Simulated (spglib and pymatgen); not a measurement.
# Ce₅(MgGe)₈ structure problem

```
CELL_PARAMETERS angstrom
      8.18918    -2.29468     0.00000
      8.18918     2.29468     0.00000
     -0.63117     0.00000    13.18443
ATOMIC_POSITIONS crystal
  Ce 0.89570 0.89570 0.25360
  Ce 0.10430 0.10430 0.74640
  Ce 0.90460 0.90460 0.56340
  Ce 0.09540 0.09540 0.43660
  Ce 0.50000 0.50000 0.00000
  Mg 0.82090 0.82090 0.99720
  Mg 0.17910 0.17910 0.00280
  Mg 0.78480 0.78480 0.76980
  Mg 0.21520 0.21520 0.23020
  Mg 0.70010 0.70010 0.56820
  Mg 0.29990 0.29990 0.43180
  Mg 0.42800 0.42800 0.74870
  Mg 0.57200 0.57200 0.25130
  Ge 0.94240 0.94240 0.85260
  Ge 0.05760 0.05760 0.14740
  Ge 0.72330 0.72330 0.36290
  Ge 0.27670 0.27670 0.63710
  Ge 0.65830 0.65830 0.88830
  Ge 0.34170 0.34170 0.11170
  Ge 0.53590 0.53590 0.58930
  Ge 0.46410 0.46410 0.41070
```

Compute the reciprocal basis b1, b2, b3 (a_i·b_j = 2π δ_ij).

rows in 1/Å:
```
 0.3836  -1.3691   0.0184
 0.3836   1.3691   0.0184
 0.0000   0.0000   0.4766
```

Zone volume 0.5006 Å⁻³.

How many irreducible k-points remain of a Γ-centred 8×8×3 mesh, with time reversal?

57 of 192.

Structure: Materials Project mp-1192858, relaxed with DFT. Analysis: spglib and pymatgen, 0.01 Å.
